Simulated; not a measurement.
# MoSi2N4/MoSi2N4 (MoSi2N4 type multilayer): converging the G0W0 gap

Wanted: a G0W0 gap for MoSi2N4/MoSi2N4 (MoSi2N4 type multilayer) that is converged in bands and cutoff, or an estimate of the limit.

Method: G0W0 on PBEsol, plane waves, PAW.

### 1. The starting structure

The cell holds 14 atoms: 2 Mo, 8 N and 4 Si. Cell: a = 2.879 Å, b = 2.879 Å, c = 56.400 Å, α = 90.0°, β = 90.0°, γ = 120.0°. Regions: layer 1 (MoSi2N4), 7 atoms (1 Mo, 4 N and 2 Si); layer 2 (MoSi2N4), 7 atoms (1 Mo, 4 N and 2 Si). Vacuum lies along c.

Structure file:

```xyz
14
Lattice="2.8792 0.0000 0.0000 -1.4396 2.4934 0.0000 0.0000 0.0000 56.4000" Properties=species:S:1:pos:R:3
Mo    0.0000    0.0000   23.3914
N     0.0000    1.6623   24.6239
N     0.0000    1.6623   22.1578
Si    0.0000    1.6623   26.3574
Si    0.0000    1.6623   20.4226
N     1.4396    0.8311   26.8581
N     1.4396    0.8311   19.9114
Mo    0.0000    0.0000   33.0086
N     1.4396    0.8311   34.2422
N     1.4396    0.8311   31.7761
Si    1.4396    0.8311   35.9774
Si    1.4396    0.8311   30.0426
N     0.0000    1.6623   36.4886
N     0.0000    1.6623   29.5419
```

The structure was relaxed with PBEsol-D3(BJ). The runs that relaxed it are not among those shown. The default PAW set here is soft_2. Its files were made with PBE. The Coulomb interaction is cut off across the vacuum.

### 2. 114 empty bands, screening to 25 eV

Now the one-shot GW correction: screening in the RPA, then the self-energy of the levels asked for.

Contents of input.yaml:

```yaml
crystal:
  lattice:
    - [2.8791578007, 0.0, 0.0]
    - [-1.4395789003, 2.4934237969, 0.0]
    - [0.0, 0.0, 56.4]
  atoms:
    - { symbol: Mo, position: [0.0, 0.0, 0.41474025] }
    - { symbol: "N", position: [0.3333333333, 0.6666666667, 0.4365931305] }
    - { symbol: "N", position: [0.3333333333, 0.6666666667, 0.3928692636] }
    - { symbol: Si, position: [0.3333333333, 0.6666666667, 0.4673304394] }
    - { symbol: Si, position: [0.3333333333, 0.6666666667, 0.3621036953] }
    - { symbol: "N", position: [0.6666666667, 0.3333333333, 0.4762082946] }
    - { symbol: "N", position: [0.6666666667, 0.3333333333, 0.3530384025] }
    - { symbol: Mo, position: [0.0, 0.0, 0.58525975] }
    - { symbol: "N", position: [0.6666666667, 0.3333333333, 0.6071307364] }
    - { symbol: "N", position: [0.6666666667, 0.3333333333, 0.5634068695] }
    - { symbol: Si, position: [0.6666666667, 0.3333333333, 0.6378963047] }
    - { symbol: Si, position: [0.6666666667, 0.3333333333, 0.5326695606] }
    - { symbol: "N", position: [0.3333333333, 0.6666666667, 0.6469615975] }
    - { symbol: "N", position: [0.3333333333, 0.6666666667, 0.5237917054] }
  periodic: [true, true, false]
kpoints:
  mp_grid: { grid: [6, 6, 1] }
hamiltonian:
  xc: pbesol
scf:
  occupations: { method: fixed }
gw:
  n_empty_bands: 114
  ecut_chi: 25
  qp_bands: [v4, c4]
  qp_kpoints: band_edges
  screening: { model: contour_deformation }
```

On the command line:

```sh
dft run input.yaml --threads 4 --pin off --max-ram 17510MiB --backend cpu --events-out ev --progress --plain --runs-dir out
```

Numbers of over 12 decimals in the logs are rounded to 6 here.

Log:

```text
Engine: dft, aarch64-unknown-linux-gnu
Pseudopotentials: kind: paw
Pseudopotential: Mo, paw, valence charge 14, recommended cutoff 420 eV (normal), Mo.paw
Pseudopotential: N, paw, valence charge 5, recommended cutoff 420 eV (normal), N.paw
Pseudopotential: Si, paw, valence charge 4, recommended cutoff 420 eV (normal), Si.paw
Functional definition: PBEsol
  exchange = pbesol_x
  correlation = pbesol_c
Crystal: 14 atoms, lattice volume = 404.893 Å³
Basis set: ecut = 420 eV, 7917 PW (Γ)
Bands: 56, of which v1, the nominal top of the filled ones, is band 42 counted from 1 (41 counted from 0)
Symmetry: 12 space group operations
Space group: P-3m1 (ITA 164), of the structure as read, at distance tolerance 7.4e-5 Å
k-points: 7 of 36
Non-local potential: Mo, projectors of the file, l = 0: 3, l = 1: 2, l = 2: 2, l = 3: 1
Non-local potential: N, projectors of the file, l = 0: 2, l = 1: 2, l = 2: 1
Non-local potential: Si, projectors of the file, l = 0: 2, l = 1: 2, l = 2: 2
PAW form: soft (Blöchl's): semilocal exchange-correlation on the pseudo side does not see the compensation charge
PAW frozen core: Mo, regenerated for the run's functional, and the local potential with it (the file was generated under x = pbe(κ = 0.804, μ = 0.219515), c = pbe(β = 0.066725))
PAW frozen core: N, regenerated for the run's functional, and the local potential with it (the file was generated under x = pbe(κ = 0.804, μ = 0.219515), c = pbe(β = 0.066725))
PAW frozen core: Si, regenerated for the run's functional, and the local potential with it (the file was generated under x = pbe(κ = 0.804, μ = 0.219515), c = pbe(β = 0.066725))
PAW one-centre angular grid: Mo, 590 points (default); XC on 64 Gauss nodes
PAW one-centre angular grid: N, 110 points (default); XC on 64 Gauss nodes
PAW one-centre angular grid: Si, 110 points (default); XC on 64 Gauss nodes
Initial density: superposition of atomic densities (neutral atoms: chi_scale 0, normalization atom), corrected by the library's trained network
Initial wavefunctions: pseudopotential atomic-orbital guess
Functional: x = pbesol(κ = 0.804, μ = 0.123457), c = pbesol(β = 0.046)
SCF iter   1: F=—  HF=-15323.811786 eV  |F-HF|=—  |Δ(HF+E_count)|=         —  Δρ=7.89e-3  dr2=2.47e-1  ethr=1.77e-3  ⟨swp⟩=7.3  Hψ=2307  notcnv=0  defer=79
preconditioner: auto → Resta (q_TF=auto, 2.099 Å⁻¹)  ε∞=2.6  [insulator: Δε(μ)=1.695 eV  Ē_g=12.008 eV  n_scr=36 (ndim 8)  ℏωp=15.2 eV  f_vac=0.650  ε∞_Penn≈2.6  vacuum switching on, ρ_ref=1.0e-2 e/Å³]
SCF iter   2: F=—  HF=-15323.769787 eV  |F-HF|=—  |Δ(HF+E_count)|=   4.20e-2  Δρ=3.22e-3  dr2=8.82e-2  ethr=2.94e-4  ⟨swp⟩=3.3  Hψ=935  notcnv=0  defer=80
SCF iter   3: F=—  HF=-15323.763868 eV  |F-HF|=—  |Δ(HF+E_count)|=   5.92e-3  Δρ=1.84e-3  dr2=2.39e-2  ethr=1.05e-4  ⟨swp⟩=4.0  Hψ=648  notcnv=0  defer=80
SCF iter   4: F=—  HF=-15323.762976 eV  |F-HF|=—  |Δ(HF+E_count)|=   8.92e-4  Δρ=1.04e-3  dr2=3.90e-3  ethr=2.84e-5  ⟨swp⟩=3.3  Hψ=639  notcnv=0  defer=82
SCF iter   5: F=—  HF=-15323.763542 eV  |F-HF|=—  |Δ(HF+E_count)|=   5.67e-4  Δρ=4.11e-4  dr2=1.32e-3  ethr=4.65e-6  ⟨swp⟩=3.3  Hψ=810  notcnv=0  defer=82
SCF iter   6: F=—  HF=-15323.763543 eV  |F-HF|=—  |Δ(HF+E_count)|=   6.42e-7  Δρ=8.37e-5  dr2=4.15e-5  ethr=1.57e-6  ⟨swp⟩=2.7  Hψ=622  notcnv=0  defer=81
SCF iter   7: F=—  HF=-15323.763555 eV  |F-HF|=—  |Δ(HF+E_count)|=   1.22e-5  Δρ=4.36e-5  dr2=1.63e-5  ethr=4.94e-8  ⟨swp⟩=3.7  Hψ=1001  notcnv=0  defer=80
SCF iter   8: F=—  HF=-15323.763555 eV  |F-HF|=—  |Δ(HF+E_count)|=  6.62e-10  Δρ=1.45e-5  dr2=1.69e-6  ethr=1.95e-8  ⟨swp⟩=3.0  Hψ=656  notcnv=0  defer=79
SCF iter   9: F=—  HF=-15323.763555 eV  |F-HF|=—  |Δ(HF+E_count)|=   2.56e-7  Δρ=5.44e-6  dr2=1.65e-7  ethr=2.02e-9  ⟨swp⟩=3.3  Hψ=819  notcnv=0  defer=79
SCF iter  10: F=-15323.763556 eV  HF=-15323.763556 eV  |F-HF|=3.39e-9  |Δ(HF+E_count)|=   5.16e-8  Δρ=1.41e-6  dr2=7.07e-9  ethr=1.19e-10  ⟨swp⟩=24.6  Hψ=2785  notcnv=0
SCF 1 converged in 10 iterations: F = -15323.763556 eV  dr2 = 7.07e-9
  greatest PAW one-centre occupation: 0.999 electrons in one spin orbital (limit 2), on the Mo atom at site 7 (counted from 0), in its partial waves of l = 0
NSCF: frozen V_eff on 7 k-points
G₀W₀ screening: q 1/7
[... further progress lines ...]
SCF converged after 10 iterations
Free energy (F): -15323.763556 eV
Harris-Foulkes:  -15323.763556 eV  (|F-HF|=3.39e-9)
Internal energy: -15323.763556 eV  (E = F + TS)
E sigma→0 (E₀):  -15323.763556 eV
Fermi energy:    -5.324635 eV
--- Per-component energies (eV) ---
  E_band       = -1638.813461
  E_kinetic    = 2133.422992
  E_local      = -714309.258416  (includes V_loc(G=0)·N_el)
  E_nonlocal   = 749.659287
  E_hartree    = 355756.005523
  E_xc         = -1072.610881
  E_vxc        = -1269.490055  (∫ρ·V_xc dr)
  E_paw        = -9265.063913  (= ΣΔE_a)
  E_vpaw       = -455.178236  (= ΣTr[D̂ρ^β])
  E_aug_tail   = 0.000948  (compensation charges beyond the density's cutoff)
  E_ewald      = 350683.311273
  E_core_change = 0.769632  (= ΣΔE_core)
  E_smearing   = -0.000000  (= −TS)
  E_closure    = -0.000000  (closes the sum)
  Σ components = -15323.763556   (vs F -15323.763556, Δ=0.00e0)
--- Band table (eV; the first three rows and the last of 7) ---
  k-point 0: bands = [... 38 lower, -8.0158, -7.3620, -5.4472, -5.3246, -2.5582, -2.5582, -2.5570, -2.5570, ... 10 higher]
  k-point 1: bands = [... 38 lower, -7.7505, -7.3984, -6.0503, -6.0298, -2.7501, -2.6473, -2.6410, -2.6401, ... 10 higher]
  k-point 2: bands = [... 38 lower, -7.8163, -7.4206, -6.7590, -6.6736, -2.5867, -2.5406, -2.5378, -2.4596, ... 10 higher]
  k-point 6: bands = [... 38 lower, -7.7410, -7.7410, -5.7881, -5.7881, -3.6477, -3.6477, -1.2096, -1.2096, ... 10 higher]
  ° read free of the cell's end (the report's vacuum.weakly_bound_levels)
--- G₀W₀: contour deformation, 6 samples at zero and on the imaginary axis and 2 off it, 36 q-points, 114 empty bands' worth ---
  eigenvalues of the whole cell's RPA ε∞ on this k-mesh (on a slab, of 1 + 4πα/V) = 1.2731, 3.9757, 3.9757; static W/v taken at q = 0 is 0.352116
  bands read: the sum over 156 bands ends inside a degenerate multiplet in 1 slot, whose members it reads at an even weight; the widest, k=0: bands 156 to 157 (counted from 1) at 1/2 each
  gw.qp_kpoints: band_edges: 6 of 7 stored k-points solved, in 1 pass; an edge of the gap read off the rows below is read off those points alone
    valence top: of the k-points left out ik 4 came nearest to being solved in a further pass, in band 42 (counted from 1, as in the quasiparticle table): it holds the edge there only if its correction is more favourable than any solved in that band by at least 1.341 eV; those differ by 0.288 eV
    conduction bottom: of the k-points left out ik 4 came nearest to being solved in a further pass, in band 44 (counted from 1, as in the quasiparticle table): it holds the edge there only if its correction is more favourable than any solved in that band by at least 0.787 eV; those differ by 0.453 eV
  `?` marks the rows in doubt; gw_qp.tsv's column doubts and the gw_qp event give each row's grounds
    ik  band        ε_KS         Σx   Σc(E_QP)       V_xc       Z   E_QP_lin       E_QP  E_QP is
     0    39     -8.0158   -21.2853     3.8053   -17.4012  0.7741    -8.0948    -8.0947  root
     0    40     -7.3620   -21.6142     3.7661   -17.8473  0.7819    -7.3629    -7.3629  root
     0    41     -5.4472   -20.9941     1.8126   -19.9893  0.7762    -4.6468    -4.6395  root
     0    42     -5.3246   -21.1449     1.8863   -20.0587  0.7783    -4.5315    -4.5245  root
     0    43     -2.5582   -15.1695    -3.4171   -20.1978  0.7721    -0.8399    -0.9470  root ?
     0    44     -2.5582   -15.1695    -3.4171   -20.1978  0.7721    -0.8399    -0.9470  root ?
     0    45     -2.5570   -15.1758    -3.4169   -20.2040  0.7721    -0.8383    -0.9456  root ?
     0    46     -2.5570   -15.1758    -3.4169   -20.2040  0.7721    -0.8383    -0.9456  root ?
     1    39     -7.7505   -21.6617     3.8152   -17.9378  0.7760    -7.6594    -7.6592  root
     1    40     -7.3984   -21.7532     3.7908   -17.9994  0.7806    -7.3615    -7.3614  root
     1    41     -6.0503   -20.8867     2.1351   -19.5205  0.7713    -5.2892    -5.2814  root
     1    42     -6.0298   -20.8882     2.1434   -19.5045  0.7721    -5.2776    -5.2700  root
     1    43     -2.7501   -14.6171    -3.4220   -19.5658  0.7795    -1.1491    -1.2234  root
     1    44     -2.6473   -14.8184    -3.4145   -19.7784  0.7772    -1.0145    -1.1018  root
     1    45     -2.6410   -15.4171    -3.4761   -20.5254  0.7724    -0.8913    -1.0088  root ?
     1    46     -2.6401   -15.4189    -3.4763   -20.5275  0.7724    -0.8901    -1.0078  root ?
     2    39     -7.8163   -21.1921     3.7994   -17.3254  0.7734    -7.8837    -7.8836  root
     2    40     -7.4206   -21.4982     3.7635   -17.7168  0.7792    -7.4385    -7.4384  root
     2    41     -6.7590   -20.2352     2.3045   -18.5986  0.7681    -6.0980    -6.0911  root
     2    42     -6.6736   -20.4910     2.4206   -18.7055  0.7702    -6.0446    -6.0385  root
     2    43     -2.5867   -13.3796    -3.7233   -18.6408  0.7825    -0.9705    -1.0489  root
     2    44     -2.5406   -16.2473    -3.7928   -21.8440  0.7678    -0.6476    -0.7366  root
     2    45     -2.5378   -16.2549    -3.7929   -21.8525  0.7678    -0.6442    -0.7330  root
     2    46     -2.4596   -14.1025    -3.7028   -19.3822  0.7760    -0.7868    -0.8827  root
     3    39     -7.4480   -21.7806     3.6690   -18.5062  0.7706    -7.0559    -7.0534  root
     3    40     -7.3418   -21.4797     3.8476   -17.5306  0.7803    -7.4435    -7.4432  root
     3    41     -6.5062   -20.0346     2.2089   -18.4415  0.7767    -5.8957    -5.8904  root
     3    42     -6.4869   -20.1521     2.2425   -18.5250  0.7765    -5.8767    -5.8714  root
     3    43     -3.0822    -8.8289    -3.8314   -13.9969  0.8089    -1.7045    -1.7457  root
     3    44     -3.0478    -8.6001    -3.8421   -13.7929  0.8089    -1.6539    -1.6972  root
[...]
5    40     -7.5390   -21.5691     3.8765   -17.6151  0.7781    -7.6166    -7.6165  root
     5    41     -6.4412   -20.8217     2.1913   -19.4003  0.7726    -5.6793    -5.6713  root
     5    42     -6.3978   -20.9653     2.2609   -19.4545  0.7735    -5.6553    -5.6477  root
     5    43     -2.8058   -16.7561    -3.4184   -21.8282  0.7680    -1.0197    -1.1521  root ?
     5    44     -2.7842   -16.8833    -3.4152   -21.9604  0.7672    -0.9880    -1.1223  root ?
     5    45     -1.7267   -11.4583    -4.2464   -17.2628  0.7853    -0.0809    -0.1686  root
     5    46     -1.6448   -13.7096    -4.3365   -19.6806  0.7689     0.1227    -0.0103  root ?
     6    39     -7.7410   -21.0233     3.6579   -17.2428  0.7752    -7.8639    -7.8636  root
     6    40     -7.7410   -21.0233     3.6579   -17.2428  0.7752    -7.8639    -7.8636  root
     6    41     -5.7881   -20.9002     1.7754   -20.0282  0.7794    -4.8934    -4.8848  root
     6    42     -5.7881   -20.9002     1.7754   -20.0282  0.7794    -4.8934    -4.8848  root
     6    43     -3.6477   -17.1377    -2.8068   -21.5657  0.7735    -1.9118    -2.0265  root ?
     6    44     -3.6477   -17.1377    -2.8068   -21.5657  0.7735    -1.9118    -2.0265  root ?
     6    45     -1.2096   -15.9851    -4.6183   -22.2612  0.7466     0.6011     0.4482  root ?
     6    46     -1.2096   -15.9851    -4.6183   -22.2612  0.7466     0.6011     0.4482  root ?
```

Elapsed: 75 s, on 4 threads of Arm Neoverse V1, shared host; peak memory 1.1 GiB.

This step gave:

```yaml
bands_summed: 156
plane_waves_in_the_screening_matrix: 99
q_points_in_the_mesh: 36
g0w0_gap_on_the_mesh: 2.498 eV
k_of_the_valence_top: 0, 0, 0
k_of_the_conduction_bottom: 0.3333, 0.3333, 0
starting_gap_on_the_mesh: 1.677 eV
z_at_the_valence_top: 0.7783
z_at_the_conduction_bottom: 0.7735
least_direct_g0w0_gap_on_the_computed_points: 2.858 eV
```

The gap on the mesh goes from 1.68 eV to 2.50 eV, a correction of +0.82 eV. The program marks an edge row as in doubt. Between the two edge states, bare exchange in place of the xc potential would open the gap by 5.51 eV, and correlation takes back 4.69 eV.

### 3. 277 empty bands, screening to 45 eV

Another rung: the empty bands reach about as high as the screening cutoff, so the two stay in balance.

Changes to input.yaml since step 2:

```diff
@@ -27,5 +27,6 @@
   occupations: { method: fixed }
+  convergence: { dr2_threshold: 1.0e-10 }
 gw:
-  n_empty_bands: 114
-  ecut_chi: 25
+  n_empty_bands: 277
+  ecut_chi: 45.0
   qp_bands: [v4, c4]
```

Log:

```text
[...]
Crystal: 14 atoms, lattice volume = 404.893 Å³
Basis set: ecut = 420 eV, 7917 PW (Γ)
Bands: 56, of which v1, the nominal top of the filled ones, is band 42 counted from 1 (41 counted from 0)
Symmetry: 12 space group operations
[...]
k-points: 7 of 36
[...]
SCF iter   1: F=—  HF=-15323.811786 eV  |F-HF|=—  |Δ(HF+E_count)|=         —  Δρ=7.89e-3  dr2=2.47e-1  ethr=1.77e-3  ⟨swp⟩=7.3  Hψ=2307  notcnv=0  defer=79
[...]
SCF iter  13: F=-15323.763556 eV  HF=-15323.763556 eV  |F-HF|=2.35e-10  |Δ(HF+E_count)|=  4.55e-11  Δρ=7.44e-8  dr2=2.22e-11  ethr=1.00e-12  ⟨swp⟩=25.1  Hψ=2833  notcnv=0
SCF 1 converged in 13 iterations: F = -15323.763556 eV  dr2 = 2.22e-11
[...]
NSCF: frozen V_eff on 7 k-points
G₀W₀ screening: q 1/7
[... further progress lines ...]
SCF converged after 13 iterations
Free energy (F): -15323.763556 eV
[...]
Internal energy: -15323.763556 eV  (E = F + TS)
E sigma→0 (E₀):  -15323.763556 eV
Fermi energy:    -5.324811 eV
[...]
--- Band table (eV; the first three rows and the last of 7) ---
  k-point 0: bands = [... 38 lower, -8.0160, -7.3622, -5.4474, -5.3248, -2.5583, -2.5583, -2.5572, -2.5572, ... 10 higher]
  k-point 1: bands = [... 38 lower, -7.7507, -7.3986, -6.0505, -6.0300, -2.7503, -2.6474, -2.6412, -2.6403, ... 10 higher]
  k-point 2: bands = [... 38 lower, -7.8165, -7.4208, -6.7592, -6.6738, -2.5869, -2.5407, -2.5379, -2.4598, ... 10 higher]
  k-point 6: bands = [... 38 lower, -7.7411, -7.7411, -5.7883, -5.7883, -3.6478, -3.6478, -1.2097, -1.2097, ... 10 higher]
  ° read free of the cell's end (the report's vacuum.weakly_bound_levels)
[...]
0    39     -8.0160   -21.2853     3.7735   -17.4012  0.7628    -8.1269    -8.1266  root
     0    40     -7.3622   -21.6142     3.7274   -17.8473  0.7693    -7.4018    -7.4018  root
     0    41     -5.4474   -20.9941     1.4827   -19.9893  0.7671    -4.9722    -4.9695  root
     0    42     -5.3248   -21.1449     1.5732   -20.0587  0.7685    -4.8405    -4.8378  root
     0    43     -2.5583   -15.1695    -3.7082   -20.1978  0.7599    -1.1904    -1.2383  root
     0    44     -2.5583   -15.1695    -3.7082   -20.1978  0.7599    -1.1904    -1.2383  root
     0    45     -2.5572   -15.1758    -3.7080   -20.2040  0.7598    -1.1889    -1.2369  root
     0    46     -2.5572   -15.1758    -3.7080   -20.2040  0.7598    -1.1889    -1.2369  root
[...]
6    43     -3.6478   -17.1377    -3.1464   -21.5657  0.7634    -2.3287    -2.3663  root
     6    44     -3.6478   -17.1377    -3.1464   -21.5657  0.7634    -2.3287    -2.3663  root
     6    45     -1.2097   -15.9851    -4.9566   -22.2612  0.7372     0.1817     0.1098  root
     6    46     -1.2097   -15.9851    -4.9566   -22.2612  0.7372     0.1817     0.1098  root
```

Run time: 2.7 min. Hardware: 4 threads; peak memory 2.1 GiB.

Numbers from this step:

```
bands summed                                 : 319
plane waves in the screening matrix          : 307
q-points in the mesh                         : 36
G0W0 gap on the mesh                         : 2.472 eV
k of the valence top                         : 0, 0, 0
k of the conduction bottom                   : 0.3333, 0.3333, 0
starting gap on the mesh                     : 1.677 eV
Z at the valence top                         : 0.7685
Z at the conduction bottom                   : 0.7634
least direct G0W0 gap on the computed points : 2.876 eV
```

Against the run with 6×6×1 mesh, 114 empty bands, screening to 25 eV, the gap moves by −0.03 eV.

### 4. The runs together

Times are wall times on 4 threads of Arm Neoverse V1, shared host, good to a factor of about two.

| mesh | files | frequency | bands summed | cutoff (eV) | start (eV) | G0W0 (eV) | time | host memory (GiB) |
| --- | --- | --- | --- | --- | --- | --- | --- | --- |
| 6×6×1 | default PAW | contour deformation | 156 | 25 | 1.677 | 2.498 | 75 s | 1.1 |
| 6×6×1 | default PAW | contour deformation | 319 | 45 | 1.677 | 2.472 | 2.7 min | 2.1 |

How the two edges are built up, in eV (the quasiparticle level is the starting level plus Σx plus Σc less Vxc):

| run | edge | start | Σx | Σc | Vxc | Z | QP |
| --- | --- | --- | --- | --- | --- | --- | --- |
| 156 bands | valence top | -5.32 | -21.14 | 1.89 | -20.06 | 0.78 | -4.52 |
| 156 bands | conduction bottom | -3.65 | -17.14 | -2.81 | -21.57 | 0.77 | -2.03 |
| 319 bands | valence top | -5.32 | -21.14 | 1.57 | -20.06 | 0.77 | -4.84 |
| 319 bands | conduction bottom | -3.65 | -17.14 | -3.15 | -21.57 | 0.76 | -2.37 |

### 5. Outcome

| Item | Value |
| --- | --- |
| 156 bands, 25 eV | 2.498 eV |
| 319 bands, 45 eV | 2.472 eV |
| mesh and start | 6×6×1, PBEsol |

In words: From 156 to 319 bands the gap moves by −0.03 eV while the time grows 2.1-fold. Σc changes by −0.31 eV at the valence top and −0.34 eV at the conduction bottom, so the levels themselves move more than the gap between them. The mesh in the plane is coarse for a sheet; gap and any exciton binding can still move on denser ones. The many-body steps are scalar-relativistic: spin-orbit coupling is not in them.

[Paths, hosts, dates, memory and timing lines, banners, echoed tables and standing remarks are left out of the program output.]

[Logs are printed without paths, hosts, clocks, repeated set-up lines and the standing remarks that a program may print on its own settings, such as how far it seeks lower states.]

[Runs of the session that timed out or met a known fault of the program may be left out.]

[Cells called generated may have been cut or substituted from an entry of the Crystallography Open Database or the Materials Project.]

[Hosts, paths, dates, database ids (printed as entryN), source tags and the programs' standing remarks are cut or masked in the printed files.]
